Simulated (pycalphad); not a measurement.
CALPHAD calculation (pycalphad, COST 507 light-alloy database (1999)), 1 atm. The database dates from 1999; later assessments differ in places, in temperatures and in the compounds included. Amounts are mole fractions of atoms.

Q: Give the equilibrium state of Al-3.358Zn-1.45Sn (wt.%) at 450 K.

A: fcc, fraction 0.997, with 3.4 Zn, <0.01 Sn wt.%; bct (Sn), fraction 0.003, with 0.11 Zn, 99.77 Sn wt.%.

Q: Give the equilibrium state of Al-3.358Zn-1.45Sn (wt.%) at 650 K.

A: 
```
T = 650.00 K, P = 101325 Pa, N = 1 mol of atoms
G = -22797 J/mol, H = 9617 J/mol, S = 49.87 J/(mol K)  (SER reference)
chemical potentials (J/mol): Al -22452, Zn -42282, Sn -40403
phase             fraction      x(Al)      x(Zn)      x(Sn)
FCC_A1              0.9965     0.9854     0.0142   0.000382
LIQUID              0.0035     0.0931     0.0453     0.8616
```

FCC_A1 is fcc.
